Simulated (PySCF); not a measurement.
Gas-phase reaction: CH3CHF2 ⇌ F2 + C2H4

Computed with PySCF (xtb for GFN2) and rigid-rotor harmonic-oscillator thermochemistry at 1 bar. † marks an energy on the PBE0/def2-TZVP geometry and frequencies; other levels use their own. MP2 freezes the core. All species are closed-shell singlets. B3LYP is the form with VWN-RPA correlation. MP2 isn't extrapolated to the basis-set limit; its ΔH°(298 K) is 589.1 kJ in def2-SVP and 584.6 kJ in def2-TZVPP. The harmonic model lacks anharmonicity and excited electronic states, which grow with temperature; levels with a mode under 35 cm⁻¹ are left out. Internal rotation in CH3CHF2 is treated as a harmonic vibration of one conformer, which makes the entropy rough.

ΔH° and ΔS° at 298 K: B3LYP/def2-TZVP† 546 kJ, 140 J/K; GFN2-xTB 510 kJ, 137 J/K; HF/def2-TZVP† 602 kJ, 140 J/K; MP2/def2-SVP† 589 kJ, 140 J/K; PBE0/def2-SVP† 595 kJ, 140 J/K.

With the heat capacities included, give log10 K (1 bar) at 500, 1000, 1200, 2000, 2500 K from B3LYP/def2-TZVP†, GFN2-xTB, HF/def2-TZVP†, MP2/def2-SVP†, PBE0/def2-SVP†.


```csv
T (K),B3LYP/def2-TZVP†,GFN2-xTB,HF/def2-TZVP†,MP2/def2-SVP†,PBE0/def2-SVP†
500,-49.7,-46.0,-55.6,-54.2,-54.8
1000,-21.2,-19.4,-24.1,-23.5,-23.8
1200,-16.5,-15.0,-18.9,-18.4,-18.6
2000,-7.1,-6.3,-8.6,-8.2,-8.4
2500,-4.3,-3.7,-5.5,-5.3,-5.4
```
